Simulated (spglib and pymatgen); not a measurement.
## CeSb₂Pd: a form to analyse

```xyz
8
Lattice="4.4659 0.0000 0.0000 0.0000 4.4659 0.0000 0.0000 0.0000 9.8740" Properties=species:S:1:pos:R:3 pbc="T T T"
Ce     0.0000     2.2329     7.3708
Ce     2.2329     0.0000     2.5031
Sb     2.2329     2.2329     0.0000
Sb     0.0000     0.0000     0.0000
Sb     0.0000     2.2329     3.3986
Sb     2.2329     0.0000     6.4753
Pd     2.2329     2.2329     4.9370
Pd     0.0000     0.0000     4.9370
```

Question: Find the space group, the conventional cell and the occupied Wyckoff positions.

Answer: Tetragonal, point group 4/mmm, Pearson symbol tP8; the primitive cell holds 8 atoms. Sites, in one of the equivalent choices of origin:

Space group P4/nmm, origin choice 1 (No. 129); a = 4.466 Å, b = 4.466 Å, c = 9.874 Å, α = 90.00°, β = 90.00°, γ = 90.00°

| atom | site | symmetry | x | y | z |
|---|---|---|---|---|---|
| Ce | 2c | 4mm | 0.5000 | 0.0000 | 0.2535 |
| Sb | 2a | -4m2 | 0.0000 | 0.0000 | 0.0000 |
| Sb | 2c | 4mm | 0.0000 | 0.5000 | 0.3442 |
| Pd | 2b | -4m2 | 0.5000 | 0.5000 | 0.5000 |

The structure is the DFT-relaxed one (GGA, GGA+U or r2SCAN) of Materials Project entry mp-1079881. (spglib and pymatgen; tolerance 0.01 Å.)
